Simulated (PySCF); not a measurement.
C2H3ClO2Si, SMILES Cl[SiH]1OC=CO1. Geometry: B3LYP-D3(BJ)/def2-SVP. The structure was generated by enumeration, and PubChem lists no compound with its InChIKey, so it may never have been made.

### Question
Give the equilibrium geometry at B3LYP-D3(BJ)/def2-SVP (PySCF confirms it by a frequency run) as Cartesian coordinates in Å, and its point group. (The exact figures need the calculation; the answer reports its results.)

### Answer
point group Cs.
```xyz
9

Cl     2.0250    -0.4504     0.0000
Si     0.2908     0.6566     0.0000
O     -0.7485     0.2051     1.2483
C     -1.8360    -0.4311     0.6708
C     -1.8360    -0.4311    -0.6708
O     -0.7485     0.2051    -1.2483
H      0.6490     2.0822     0.0000
H     -2.5690    -0.8636     1.3494
H     -2.5690    -0.8636    -1.3494
```
Charge 0, spin multiplicity 1.
